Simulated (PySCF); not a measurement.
Gas-phase reaction: 2 Si(NH2)4 → 2 H2SiNH + N + 5 NH2

Energies from PySCF (xtb for GFN2), thermal terms from the rigid-rotor harmonic-oscillator model, ideal gas at 1 bar. † marks an energy on the PBE0/def2-TZVP geometry and frequencies; other levels use their own. 6-31G* has spherical d functions here. Open shells (unrestricted): N (multiplicity 4), NH2 (multiplicity 2); the rest are closed-shell singlets. GFN2 has no spin-polarisation term. B3LYP is the form with VWN-RPA correlation. Si(NH2)4, H2SiNH: computed as isolated molecules; such fragments, hydroxides, amides, oligomers or adducts are transient or little studied in the gas. The harmonic model lacks anharmonicity and excited electronic states, which grow with temperature; levels with a mode under 35 cm⁻¹ are left out. Internal rotation in Si(NH2)4 is treated as a harmonic vibration of one conformer, which makes the entropy rough.

ΔH° and ΔS° at 298 K: B3LYP/6-31G* 2270 kJ, 949 J/K; B3LYP/def2-TZVP† 2338 kJ, 946 J/K; GFN2-xTB 2765 kJ, 912 J/K; HF/6-31G* 1727 kJ, 954 J/K.

Question: With the heat capacities included, give log10 K (1 bar) at 500, 1200, 1400, 2000, 2500 K from B3LYP/6-31G*, B3LYP/def2-TZVP†, GFN2-xTB, HF/6-31G*.

Answer: 
| T (K) | B3LYP/6-31G* | B3LYP/def2-TZVP† | GFN2-xTB | HF/6-31G* |
|---|---|---|---|---|
| 500 | -187.6 | -194.9 | -241.2 | -130.5 |
| 1200 | -50.1 | -53.2 | -73.5 | -26.0 |
| 1400 | -36.2 | -39.0 | -56.5 | -15.5 |
| 2000 | -11.6 | -13.6 | -26.3 | 3.0 |
| 2500 | -0.3 | -1.9 | -12.4 | 11.5 |
